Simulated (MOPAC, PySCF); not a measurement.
C₉H₇BFN, SMILES `Bc1cc(F)cc2ncccc12`, neutral singlet in the gas phase. 

Cartesian coordinates (Å):
```xyz
19

B     -2.0320     1.8068    -0.2795
C     -1.3010     0.4605    -0.1080
C     -2.0821    -0.6938    -0.0254
C     -1.4960    -1.9631     0.1331
F     -2.3011    -3.0306     0.2057
C     -0.1340    -2.1255     0.2135
C      0.7143    -0.9870     0.1353
N      2.0559    -1.1978     0.2194
C      2.8539    -0.1560     0.1483
C      2.3953     1.1757    -0.0112
C      1.0398     1.4069    -0.0978
C      0.1345     0.3163    -0.0265
H     -1.4530     2.8600    -0.3586
H     -3.2367     1.8079    -0.3367
H     -3.1705    -0.6313    -0.0826
H      0.3158    -3.1110     0.3365
H      3.9308    -0.3534     0.2187
H      3.1132     1.9968    -0.0635
H      0.6529     2.4186    -0.2207
```
Charge 0, spin multiplicity 1.

All levels are single points at this geometry (B3LYP-D3(BJ)/def2-SVP); Pople sets use spherical d functions. Orbital energies aren't observables, and empty levels follow the basis.

```tsv
level	HOMO (eV)	LUMO (eV)	gap (eV)	dipole (D)	vertical IE, Delta-SCF (eV)
B3LYP-D3(BJ)/def2-TZVP in PySCF	-7.03	-2.80	4.23	1.85	8.81
B3LYP/6-311+G** in PySCF	-7.09	-2.86	4.24	2.10	–
B3LYP/6-31G* in PySCF	-6.71	-2.46	4.26	1.58	8.56
SVWN5/6-31G* in PySCF	-5.91	-3.37	2.54	1.30	–
HF/6-31G* in PySCF	-8.74	1.05	9.79	2.44	–
HF/STO-3G in PySCF	-6.82	3.99	10.81	1.58	–
AM1 in MOPAC	-9.40	-1.08	8.32	2.37	–
PM6 in MOPAC	-9.65	-1.59	8.06	2.76	–
PM7 in MOPAC	-9.69	-1.70	7.99	3.03	–
```
